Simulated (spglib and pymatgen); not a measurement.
SrHfO$_{3}$ in P4/mbm

```cif
data_Hf2O6Sr2
_chemical_formula_sum 'Sr2 Hf2 O6'
_space_group_name_H-M_alt 'P4/mbm'
_space_group_IT_number 127
_space_group_name_Hall '-P 4 2ab'
_cell_length_a 5.73454
_cell_length_b 5.73454
_cell_length_c 4.13570
_cell_angle_alpha 90.000
_cell_angle_beta 90.000
_cell_angle_gamma 90.000
loop_
_atom_site_label
_atom_site_type_symbol
_atom_site_symmetry_multiplicity
_atom_site_Wyckoff_symbol
_atom_site_fract_x
_atom_site_fract_y
_atom_site_fract_z
_atom_site_occupancy
Sr1 Sr 2 d 0.00000 0.50000 0.00000 1
Hf1 Hf 2 b 0.50000 0.50000 0.50000 1
O1 O 4 h 0.20057 0.29943 0.50000 1
O2 O 2 a 0.00000 0.00000 0.00000 1
```

Task: What layers does a cut along (110) meet, and what is the surface unit cell?

Result: Surface mesh 4.136 Å × 8.110 Å, angle 90.0°, area 33.54 Å². The stacking repeats (up to a lateral shift) every 4.055 Å. Layers (atoms within 0.1 Å grouped), per mesh:

```
layer  height (Å)   atoms  formal charge  gap to next (Å)
-----  ----------  ------  -------------  ---------------
1            0.00       O             -2             0.40
2            0.40  Hf2 O2             +4             0.40
3            0.80       O             -2             1.63
4            2.43  O2 Sr2              0             1.63
```

With formal charges Sr +2, Hf +4, O -2: the layers are charged, but a repeat unit that starts at layer 1 has no dipole, Tasker type II (non-polar for that cut).

Coordinates from mp-550908 of the Materials Project (computed, not measured). (spglib and pymatgen; tolerance 0.01 Å.)
